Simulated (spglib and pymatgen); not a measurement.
A powder of Ce2SeN2 is trigonal.

Simulated powder pattern, Mo Kα, λ = 0.71073 Å (kinematic, ideal powder, no thermal factors, no anomalous dispersion; the 18 strongest lines at most, above 1 %, up to 2θ = 45°):

```tsv
2θ (°)	I/Imax (%)
11.68	8.2
13.34	100
16.77	45
17.56	13
20.85	36
21.32	14
23.96	7.5
24.83	19
26.45	13
26.87	12
27.39	22
31.93	6.5
32.64	17
34.25	12
36.52	6.5
40.15	6.8
40.80	6.0
44.67	6.0
```

Q: Index the lines and give the lattice centring and cell parameters.

A: Centring P, a = 3.9286 Å, b = 3.9286 Å, c = 6.9825 Å, α = 90.00°, β = 90.00°, γ = 120.00°. Lines: 11.68° (0002), 13.34° (0 1 -1 1)+(1 0 -1 1), 16.77° (1 0 -1 2)+(0 1 -1 2), 17.56° (0003), 20.85° (1 1 -2 0), 21.32° (0 1 -1 3)+(1 0 -1 3), 23.96° (1 1 -2 2), 24.83° (2 0 -2 1)+(0 2 -2 1), 26.45° (0 1 -1 4)+(1 0 -1 4), 26.87° (0 2 -2 2)+(2 0 -2 2), 27.39° (1 1 -2 3), 31.93° (0 1 -1 5)+(1 0 -1 5), 32.64° (1 2 -3 1)+(2 1 -3 1), 34.25° (2 1 -3 2)+(1 2 -3 2), 36.52° (3 0 -3 0), 40.15° (1 2 -3 4)+(2 1 -3 4), 40.80° (3 0 -3 3)+(0 3 -3 3), 44.67° (3 1 -4 1)+(1 3 -4 1). The structure behind the pattern has space group P-3m1 (No. 164); the lines alone need not fix it.

Structure: Materials Project mp-1069558, relaxed with DFT. By spglib and pymatgen, symprec 0.01 Å.
